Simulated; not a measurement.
This concerns the formation energy of Ti2SnC (P6₃/mmc) from the elements. Reaction: C (graphite) + Sn (white tin) + 2 Ti (hcp) → Ti2SnC (P6₃/mmc). The sign is products less reactants. The value is per atom of the solid.

Ti2SnC (P6₃/mmc), 8 atoms in the cell; this is a structure built by hand that this text hasn't matched to a measured one; spin state with PBE: run without spin, k-point mesh 18×18×4 on the run's own vectors.
```
CELL_PARAMETERS angstrom
      3.13523     0.00000     0.00000
     -1.56762     2.71519     0.00000
      0.00000     0.00000    13.62360
ATOMIC_POSITIONS crystal
  Ti 0.33333 0.66667 0.08156
  Ti 0.66667 0.33333 0.91844
  Ti 0.66667 0.33333 0.58156
  Ti 0.33333 0.66667 0.41844
  Sn 0.33333 0.66667 0.75000
  Sn 0.66667 0.33333 0.25000
  C  0.00000 0.00000 0.00000
  C  0.00000 0.00000 0.50000
```

C (graphite, P6₃/mmc), 4 atoms in the cell, k-point mesh 18×18×6 on the run's own vectors. Conventional cell: a = b = 2.4650 Å, c = 6.7411 Å, α = β = 90.00°, γ = 120.00°.

Sn (white tin, I4₁/amd), 2 atoms in the cell, k-point mesh 22×22×22 on the run's own vectors. Conventional cell: a = 5.863 Å, b = 5.863 Å, c = 3.168 Å, α = 90.00°, β = 90.00°, γ = 90.00°.

Ti (hcp, P6₃/mmc), 2 atoms in the cell; spin state with PBE: run without spin, k-point mesh 24×24×14 on the run's own vectors. Conventional cell: a = b = 2.887 Å, c = 4.577 Å, α = β = 90.00°, γ = 120.00°.

All numbers come from an electronic-structure code, plane waves with PAW, its PAW set soft_1, cutoff 420 eV. The structures are at rest with PBE+D3(BJ). Neutral cells; Fermi-Dirac smearing of at most 0.10 eV in the solids, energies taken to zero width. No zero-point or thermal terms. No structure search was made; lower ones may exist. The runs are scalar-relativistic, without spin-orbit coupling.

### Question
What value does PBE+D3(BJ) give?

### Answer
-0.79 eV/atom, for C (graphite) + Sn (white tin) + 2 Ti (hcp) → Ti2SnC (P6₃/mmc).
